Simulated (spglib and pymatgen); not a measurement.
# TlBiF4 in P2₁/m

Space group P2₁/m (No. 11); a = 6.300 Å, b = 3.706 Å, c = 8.342 Å, α = 90.00°, β = 97.25°, γ = 90.00°

```json
[
 {"atom": "Tl", "site": "2e", "symmetry": "m", "x": "0.2573", "y": "0.2500", "z": "0.9014"},
 {"atom": "Bi", "site": "2e", "symmetry": "m", "x": "0.2376", "y": "0.2500", "z": "0.3896"},
 {"atom": "F", "site": "2e", "symmetry": "m", "x": "0.3426", "y": "0.7500", "z": "0.2465"},
 {"atom": "F", "site": "2e", "symmetry": "m", "x": "0.0247", "y": "0.2500", "z": "0.1486"},
 {"atom": "F", "site": "2e", "symmetry": "m", "x": "0.0215", "y": "0.2500", "z": "0.6130"},
 {"atom": "F", "site": "2e", "symmetry": "m", "x": "0.6219", "y": "0.2500", "z": "0.4251"}
]
```

Problem. How many optical modes are there at Γ, of which symmetry, and which show in IR and Raman spectra?

Solution. Point group 2/m, 12 atoms in the primitive cell, 36 modes. Γ = 12Ag + 6Bg + 6Au + 12Bu. Acoustic: Au + 2Bu. IR active: 5Au + 10Bu. Raman active: 12Ag + 6Bg. Silent: none. (Labels as in phonopy's character tables, standard setting.)

Problem. State what symmetry allows for the dielectric, piezoelectric and elastic tensors.

Solution. 
```
Item                                                                                                        Result
------------------------  ----------------------------------------------------------------------------------------
Point group                                                                                                    2/m
Centre of inversion                                                                                            yes
Chiral (Sohncke) group                                                                                          no
Spontaneous polarisation                                                                                 forbidden
Dielectric tensor                                                       4 independent; non-zero ε11, ε22, ε33, ε13
Piezoelectric tensor                                                                                      all zero
Elastic tensor            13 independent; non-zero C11, C12, C13, C15, C22, C23, C25, C33, C35, C44, C46, C55, C66
```

(Cartesian frame: b along y, a along x; Voigt indices.)

Structure: Materials Project mp-674849, relaxed with DFT. By spglib and pymatgen, symprec 0.01 Å.
